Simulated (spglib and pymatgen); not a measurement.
# La(FeSi)2 in I4/mmm

Space group I4/mmm (No. 139); a = b = 4.039 Å, c = 9.940 Å, α = β = γ = 90.00°

```
atom  site  symmetry       x       y       z
----  ----  --------  ------  ------  ------
La      2a     4/mmm  0.0000  0.0000  0.0000
Fe      4d      -4m2  0.0000  0.5000  0.2500
Si      4e       4mm  0.0000  0.0000  0.3512
```

**Question.** Expand the sites to the full conventional cell.

**Answer.** 10 atoms, in fractional coordinates:

```
atom       x       y       z
----  ------  ------  ------
La    0.0000  0.0000  0.0000
La    0.5000  0.5000  0.5000
Fe    0.0000  0.5000  0.2500
Fe    0.0000  0.5000  0.7500
Fe    0.5000  0.0000  0.2500
Fe    0.5000  0.0000  0.7500
Si    0.0000  0.0000  0.3512
Si    0.0000  0.0000  0.6488
Si    0.5000  0.5000  0.1488
Si    0.5000  0.5000  0.8512
```

Structure: Materials Project mp-4088, relaxed with DFT. By spglib and pymatgen, symprec 0.01 Å.
